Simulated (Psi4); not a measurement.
A run for Psi4: SAPT0/aug-cc-pVDZ on CH4AsN (a complex), monomers drawn apart or pushed together.

```
memory 1800 MB

molecule dimer {
0 1
C     0.67961374    0.21391318   -0.39599654
N     1.23491063    0.01474633    0.58633894
H     0.16018253    0.39957832   -1.30911524
--
0 1
As   -0.01412314   -0.06220179    3.38254579
H     1.20877400    0.84013980    3.47066395
H     0.84140933   -1.31411870    3.24765202
H    -0.09379915   -0.20594326    4.90224641
units angstrom
symmetry c1
no_reorient
no_com
}

set {
  basis aug-cc-pVDZ
  scf_type df
  freeze_core true
}

energy('sapt0')
```

Program output:

```
[...]
==> Input File <==

--------------------------------------------------------------------------
memory 1800 MB

molecule dimer {
0 1
C     0.67961374    0.21391318   -0.39599654
N     1.23491063    0.01474633    0.58633894
H     0.16018253    0.39957832   -1.30911524
--
0 1
As   -0.01412314   -0.06220179    3.38254579
H     1.20877400    0.84013980    3.47066395
H     0.84140933   -1.31411870    3.24765202
H    -0.09379915   -0.20594326    4.90224641
units angstrom
symmetry c1
no_reorient
no_com
}

set {
  basis aug-cc-pVDZ
  scf_type df
  freeze_core true
}

energy('sapt0')
--------------------------------------------------------------------------


   => Loading Basis Set <=

    Name: AUG-CC-PVDZ
    Role: ORBITAL
    Keyword: BASIS
    atoms 1      entry C          line   182 file aug-cc-pvdz.gbs
    atoms 2      entry N          line   218 file aug-cc-pvdz.gbs
    atoms 3, 5-7 entry H          line    40 file aug-cc-pvdz.gbs
    atoms 4      entry AS         line  3108 file aug-cc-pvdz.gbs

   => Loading Basis Set <=

    Name: AUG-CC-PVDZ
    Role: ORBITAL
    Keyword: BASIS
    atoms 1      entry C          line   182 file aug-cc-pvdz.gbs
    atoms 2      entry N          line   218 file aug-cc-pvdz.gbs
    atoms 3, 5-7 entry H          line    40 file aug-cc-pvdz.gbs
    atoms 4      entry AS         line  3108 file aug-cc-pvdz.gbs


  //>>>>>>>>>>>>>>>>>>>>>>>>>>>>>>>>>>>//
  //              Dimer HF             //
  //<<<<<<<<<<<<<<<<<<<<<<<<<<<<<<<<<<<//

   => Libint2 <=

    Primary   basis highest AM E, G, H:  7, 6, 3
    Auxiliary basis highest AM E, G, H:  7, 7, 4
    Onebody   basis highest AM E, G, H:  -, -, -
    Solid Harmonics ordering:            Gaussian


   => Loading Basis Set <=

    Name: AUG-CC-PVDZ
    Role: ORBITAL
    Keyword: BASIS
    atoms 1      entry C          line   182 file aug-cc-pvdz.gbs
    atoms 2      entry N          line   218 file aug-cc-pvdz.gbs
    atoms 3, 5-7 entry H          line    40 file aug-cc-pvdz.gbs
    atoms 4      entry AS         line  3108 file aug-cc-pvdz.gbs


         ---------------------------------------------------------
                                   SCF
               by Justin Turney, Rob Parrish, Andy Simmonett
                          and Daniel G. A. Smith
                              RHF Reference
                        1 Threads,   1716 MiB Core
         ---------------------------------------------------------

  ==> Geometry <==

    Molecular point group: c1
    Full point group: C1

    Geometry (in Angstrom), charge = 0, multiplicity = 1:

       Center              X                  Y                   Z               Mass
    ------------   -----------------  -----------------  -----------------  -----------------
         C            0.679613740000     0.213913180000    -0.395996540000    12.000000000000
         N            1.234910630000     0.014746330000     0.586338940000    14.003074004430
         H            0.160182530000     0.399578320000    -1.309115240000     1.007825032230
         AS          -0.014123140000    -0.062201790000     3.382545790000    74.921594570000
         H            1.208774000000     0.840139800000     3.470663950000     1.007825032230
         H            0.841409330000    -1.314118700000     3.247652020000     1.007825032230
         H           -0.093799150000    -0.205943260000     4.902246410000     1.007825032230

  Running in c1 symmetry.

  Rotational constants: A =      0.52507  B =      0.01840  C =      0.01789 [cm^-1]
  Rotational constants: A =  15741.20166  B =    551.69842  C =    536.27547 [MHz]
  Nuclear repulsion =  135.729022380344020

  Charge       = 0
  Multiplicity = 1
  Electrons    = 50
  Nalpha       = 25
  Nbeta        = 25

  ==> Algorithm <==

  SCF Algorithm Type is DF.
  DIIS enabled.
  MOM disabled.
  Fractional occupation disabled.
  Guess Type is SAD.
  Energy threshold   = 1.00e-08
  Density threshold  = 1.00e-08
  Integral threshold = 1.00e-12

  ==> Primary Basis <==

  Basis Set: AUG-CC-PVDZ
    Blend: AUG-CC-PVDZ
    Number of shells: 52
    Number of basis functions: 118
    Number of Cartesian functions: 125
    Spherical Harmonics?: true
    Max angular momentum: 2

   => Loading Basis Set <=

    Name: (AUG-CC-PVDZ AUX)
    Role: JKFIT
    Keyword: DF_BASIS_SCF
    atoms 1      entry C          line   154 file aug-cc-pvdz-jkfit.gbs
    atoms 2      entry N          line   212 file aug-cc-pvdz-jkfit.gbs
    atoms 3, 5-7 entry H          line    70 file aug-cc-pvdz-jkfit.gbs
    atoms 4      entry AS         line  1158 file aug-cc-pvdz-jkfit.gbs

  ==> Integral Setup <==

  DFHelper Memory: AOs need 0.055 GiB; user supplied 1.257 GiB.
  SCF_SUBTYPE=INCORE selected. In-core MEM_DF algorithm will be used.
  Using in-core AOs.

  ==> MemDFJK: Density-Fitted J/K Matrices <==

    J tasked:                   Yes
    K tasked:                   Yes
    wK tasked:                   No
    OpenMP threads:               1
    Algorithm:  
[...]


    Nuclear Repulsion Energy =             35.0887929025385645
    One-Electron Energy =               -3185.0159480278161936
    Two-Electron Energy =                 914.6060844406960086
    Total Energy =                      -2235.3210706845816276

Computation Completed


Properties will be evaluated at   0.000000,   0.000000,   0.000000 [a0]

Properties computed using the SCF density matrix


 Multipole Moments:

 ------------------------------------------------------------------------------------
     Multipole            Electronic (a.u.)      Nuclear  (a.u.)        Total (a.u.)
 ------------------------------------------------------------------------------------

 L = 1.  Multiply by 2.5417464519 to convert [e a0] to [Debye]
 Dipole X            :         -2.6887424            2.8162977            0.1275553
 Dipole Y            :          5.1329906           -5.1638301           -0.0308396
 Dipole Z            :       -232.8107459          232.8984903            0.0877444
 Magnitude           :                                                    0.1578624

 ------------------------------------------------------------------------------------

  Constructing Basis Sets for SAPT...

   => Loading Basis Set <=

    Name: (AUG-CC-PVDZ AUX)
    Role: RIFIT
    Keyword: DF_BASIS_SAPT
    atoms 1      entry C          line   112 file aug-cc-pvdz-ri.gbs
    atoms 2      entry N          line   158 file aug-cc-pvdz-ri.gbs
    atoms 3, 5-7 entry H          line    30 file aug-cc-pvdz-ri.gbs
    atoms 4      entry AS         line   830 file aug-cc-pvdz-ri.gbs

   => Loading Basis Set <=

    Name: (AUG-CC-PVDZ AUX)
    Role: JKFIT
    Keyword: DF_BASIS_ELST
    atoms 1      entry C          line   154 file aug-cc-pvdz-jkfit.gbs
    atoms 2      entry N          line   212 file aug-cc-pvdz-jkfit.gbs
    atoms 3, 5-7 entry H          line    70 file aug-cc-pvdz-jkfit.gbs
    atoms 4      entry AS         line  1158 file aug-cc-pvdz-jkfit.gbs


  //>>>>>>>>>>>>>>>>>>>>>>>>>>>>>>>>>>>//
  //               SAPT0               //
  //<<<<<<<<<<<<<<<<<<<<<<<<<<<<<<<<<<<//



        SAPT0
    Ed Hohenstein
     6 June 2009

      Orbital Information
  --------------------------
    NSO        =       118
    NMO        =       118
    NRI        =       366
    NRI (Elst) =       494
    NOCC A     =         7
    NOCC B     =        18
    FOCC A     =         2
    FOCC B     =         9
    NVIR A     =       111
    NVIR B     =       100

    Elst10,r            =    -0.005475735387 [Eh]
    Exch10              =     0.009882983636 [Eh]
    Exch10 (S^2)        =     0.009810618829 [Eh]

    Maxiter = 50
    CPHF R converge = 1.000000E-08

    Iter     Energy [mEh]          dE [mEh]         Residual      Time [s]
       1      -3.00678078       3.006780779     7.914216e-03             0
       2      -3.50414789       0.497367107     3.668410e-03             0
       3      -3.61303615       0.108888268     7.207693e-04             0
       4      -3.59674681      -0.016289348     2.878366e-04             0
       5      -3.59572027      -0.001026532     1.460880e-04             0
       6      -3.59870645       0.002986173     4.774078e-05             0
       7      -3.59792326      -0.000783191     1.091393e-05             0
       8      -3.59797862       0.000055367     3.519263e-06             0
       9      -3.59800458       0.000025959     9.020662e-07             0
      10      -3.59799270      -0.000011886     1.972564e-07             0
      11      -3.59799453       0.000001834     2.985353e-08             0
      12      -3.59799434      -0.000000187     3.877384e-09             0

    CHF Iterations converged

    Maxiter = 50
    CPHF R converge = 1.000000E-08

    Iter     Energy [mEh]          dE [mEh]         Residual      Time [s]
       1      -1.79201188       1.792011881     5.432054e-03             0
       2      -2.06433065       0.272318771     1.280753e-03             0
       3      -2.09620629       0.031875637     2.947055e-04             0
       4      -2.08769049      -0.008515800     7.267170e-05             0
       5      -2.08770051       0.000010021     1.985741e-05             0
       6      -2.08803724       0.000336724     3.835889e-06             0
       7      -2.08798235      -0.000054882     6.976257e-07             0
       8      -2.08798774       0.000005383     1.364991e-07             1
       9      -2.08798738      -0.000000353     2.688954e-08             1
      10      -2.08798729      -0.000000095     5.848639e-09             1

    CHF Iterations converged

    Ind20,r (A<-B)      =    -0.003597994344 [Eh]
    Ind20,r (B<-A)      =    -0.002087987289 [Eh]
    Ind20,r             =    -0.005685981633 [Eh]
    Exch-Ind20,r (A<-B) =     0.003119722524 [Eh]
    Exch-Ind20,r (B<-A) =     0.001623391149 [Eh]
    Exch-Ind20,r        =     0.004743113672 [Eh]
    Disp20              =    -0.005574605009 [Eh]
    Disp20 (SS)         =    -0.002787302504 [Eh]
    Disp20 (OS)         =    -0.002787302504 [Eh]
    Exch-Disp20         =     0.000806661636 [Eh]
    Exch-Disp20 (SS)    =     0.000479501905 [Eh]
    Exch-Disp20 (OS)    =     0.000327159730 [Eh]

    SAPT Results
  --------------------------------------------------------------------------------------------------------
    Electrostatics                 -5.47573539 [mEh]      -3.43607583 [kcal/mol]     -14.37654128 [kJ/mol]
      Elst10,r                     -5.47573539 [mEh]      -3.43607583 [kcal/mol]     -14.37654128 [kJ/mol]

    Exchange                        9.88298364 [mEh]       6.20166586 [kcal/mol]      25.94776996 [kJ/mol]
      Exch10                        9.88298364 [mEh]       6.20166586 [kcal/mol]      25.94776996 [kJ/mol]
      Exch10(S^2)                   9.81061883 [mEh]       6.15625626 [kcal/mol]      25.75777619 [kJ/mol]

    Induction                      -1.76878773 [mEh]      -1.10993106 [kcal/mol]      -4.64395154 [kJ/mol]
      Ind20,r                      -5.68598163 [mEh]      -3.56800734 [kcal/mol]     -14.92854272 [kJ/mol]
      Exch-Ind20,r                  4.74311367 [mEh]       2.97634876 [kcal/mol]      12.45304323 [kJ/mol]
      delta HF,r (2)               -0.82591977 [mEh]      -0.51827248 [kcal/mol]      -2.16845205 [kJ/mol]

    Dispersion                     -4.76794337 [mEh]      -2.99192964 [kcal/mol]     -12.51823360 [kJ/mol]
      Disp20                       -5.57460501 [mEh]      -3.49811746 [kcal/mol]     -14.63612343 [kJ/mol]
      Exch-Disp20                   0.80666164 [mEh]       0.50618782 [kcal/mol]       2.11788983 [kJ/mol]
      Disp20 (SS)                  -2.78730250 [mEh]      -1.74905873 [kcal/mol]      -7.31806172 [kJ/mol]
      Disp20 (OS)                  -2.78730250 [mEh]      -1.74905873 [kcal/mol]      -7.31806172 [kJ/mol]
      Exch-Disp20 (SS)              0.47950191 [mEh]       0.30089199 [kcal/mol]       1.25893208 [kJ/mol]
      Exch-Disp20 (OS)              0.32715973 [mEh]       0.20529583 [kcal/mol]       0.85895775 [kJ/mol]

  Total HF                          2.63846052 [mEh]       1.65565897 [kcal/mol]       6.92727714 [kJ/mol]
  Total SAPT0                      -2.12948285 [mEh]      -1.33627066 [kcal/mol]      -5.59095646 [kJ/mol]

  Special recipe for scaled SAPT0 (see Manual):
    Electrostatics sSAPT0          -5.47573539 [mEh]      -3.43607583 [kcal/mol]     -14.37654128 [kJ/mol]
    Exchange sSAPT0                 9.88298364 [mEh]       6.20166586 [kcal/mol]      25.94776996 [kJ/mol]
    Induction sSAPT0               -1.66305358 [mEh]      -1.04358188 [kcal/mol]      -4.36634657 [kJ/mol]
    Dispersion sSAPT0              -4.74996116 [mEh]      -2.98064563 [kcal/mol]     -12.47102130 [kJ/mol]
  Total sSAPT0                     -2.00576649 [mEh]      -1.25863747 [kcal/mol]      -5.26613919 [kJ/mol]
  --------------------------------------------------------------------------------------------------------



*** Psi4 exiting successfully. Buy a developer a beer!
```

The run finished.

Cost: roughly 25 core-seconds.
